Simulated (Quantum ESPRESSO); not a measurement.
```yaml
crystal:
  lattice:
    - [0.00000, 5.74126, 5.74126]
    - [5.74126, 0.00000, 5.74126]
    - [5.74126, 5.74126, 0.00000]
  atoms:
    - { symbol: Cs, position: [0.50000, 0.50000, 0.50000] }
    - { symbol: Rb, position: [0.75000, 0.75000, 0.75000] }
    - { symbol: Rb, position: [0.25000, 0.25000, 0.25000] }
    - { symbol: Sc, position: [0.00000, 0.00000, 0.00000] }
    - { symbol: Cl, position: [0.78253, 0.21747, 0.21747] }
    - { symbol: Cl, position: [0.21747, 0.78253, 0.78253] }
    - { symbol: Cl, position: [0.21747, 0.78253, 0.21747] }
    - { symbol: Cl, position: [0.78253, 0.21747, 0.78253] }
    - { symbol: Cl, position: [0.21747, 0.21747, 0.78253] }
    - { symbol: Cl, position: [0.78253, 0.78253, 0.21747] }
```
Geometry: a computed entry of the Materials Project; it was not checked against measured cells. It is CsRb2ScCl6 in Fm-3m; whether this form has been observed was not checked. Stability against distortions was not tested. The run has no spin polarisation.

A lattice sum over point charges, one formal value an element (Cs +1, Rb +1, Sc +3, Cl -1), with no Sternheimer factor, costs far less than a self-consistent run. Taken along the main axis of each site's self-consistent tensor, it gives:

| site | V along that axis, point charges (a.u.) |
|---|---|
| Cl (atoms 5, 6, 7, 8, 9, 10) | 0.048 |

Q: How do the values of the PAW reconstruction of the field gradient on a scalar-relativistic PBE ground state (a modified build of Quantum ESPRESSO, JTH datasets) compare?

A: 
| site | Vzz, PAW (a.u.) | PAW over point charges |
|---|---|---|
| Cl | 0.447 | 9.2 |
  Cores are frozen. Against all-electron runs on small test molecules, this scheme's |Vzz| missed by −3 to −9 % on Cl.
